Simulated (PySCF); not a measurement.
Gas-phase reaction: 3 AlI + AlBr3 = 3 IBr + 4 Al

Method: PySCF energies (xtb for GFN2) plus ideal-gas RRHO corrections (1 bar). † marks an energy on the PBE0/def2-TZVP geometry and frequencies; other levels use their own. MP2 and CCSD(T) freeze the core. Open shells (unrestricted): Al (multiplicity 2, electronic degeneracy 6); the rest are closed-shell singlets. GFN2 has no spin-polarisation term. Spin-orbit splitting is ignored; it lowers the true energy and changes the entropy of Al. B3LYP is the form with VWN-RPA correlation. I: scalar-relativistic def2 core potential, no spin-orbit coupling. Br: all electrons, no relativistic terms. MP2 isn't extrapolated to the basis-set limit; its ΔH°(298 K) is 1705.4 kJ in def2-SVP and 1717.9 kJ in def2-TZVPP. CCSD(T) isn't extrapolated to the basis-set limit; its ΔH°(298 K) is 1642.8 kJ in def2-SVP and 1642.2 kJ in def2-TZVPP. The harmonic model lacks anharmonicity and excited electronic states, which grow with temperature; levels with a mode under 35 cm⁻¹ are left out. Soft modes under 120 cm⁻¹ make the harmonic entropy rough for AlBr3.

| level | ΔE electronic, kJ | ΔH°(298 K), kJ | ΔS°(298 K), J/K | ΔG°(1000 K), kJ |
|---|---|---|---|---|
| B3LYP/def2-TZVP† | 1581 | 1578 | 342 | 1233 |
| CCSD(T)/def2-SVP† | 1646 | 1643 | 342 | 1298 |
| CCSD(T)/def2-TZVPP† | 1645 | 1642 | 342 | 1298 |
| GFN2-xTB | 2037 | 2033 | 346 | 1684 |
| M06-2X/def2-TZVP† | 1705 | 1702 | 342 | 1357 |
| MP2/def2-SVP† | 1708 | 1705 | 342 | 1361 |
| PBE0/def2-SVP† | 1657 | 1654 | 342 | 1310 |
| PBE0/def2-TZVP | 1619 | 1616 | 342 | 1272 |
| LDA/def2-TZVP† | 1704 | 1701 | 342 | 1357 |
| ωB97M-V/def2-TZVP† | 1685 | 1682 | 342 | 1338 |
| ωB97X-V/def2-TZVP† | 1653 | 1650 | 342 | 1306 |
ΔH° is lowest at B3LYP/def2-TZVP† and highest at GFN2-xTB. No reference value is set beside these.
